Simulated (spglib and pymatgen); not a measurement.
```yaml
crystal:
  lattice:
    - [-2.83855, 2.83855, 5.76670]
    - [2.83855, -2.83855, 5.76670]
    - [2.83855, 2.83855, -5.76670]
  atoms:
    - { symbol: Li, position: [0.25000, 0.75000, 0.50000] }
    - { symbol: Li, position: [0.50000, 0.50000, 0.00000] }
    - { symbol: Y, position: [0.00000, 0.00000, 0.00000] }
    - { symbol: Y, position: [0.75000, 0.25000, 0.50000] }
    - { symbol: Se, position: [0.75339, 0.75339, 0.00000] }
    - { symbol: Se, position: [0.50339, 0.00339, 0.50000] }
    - { symbol: Se, position: [0.99661, 0.49661, 0.50000] }
    - { symbol: Se, position: [0.24661, 0.24661, 0.00000] }
```

Q: Compute the reciprocal basis b1, b2, b3 (a_i·b_j = 2π δ_ij).

A: rows in 1/Å:
```
0.0000  1.1068  0.5448
1.1068  0.0000  0.5448
1.1068  1.1068  0.0000
```

Zone volume 1.335 Å⁻³.

Q: How many irreducible k-points remain of a Γ-centred 12×12×12 mesh, with time reversal?

A: 163 of 1728.

Structure: Materials Project mp-37879, relaxed with DFT. By spglib and pymatgen, symprec 0.01 Å.
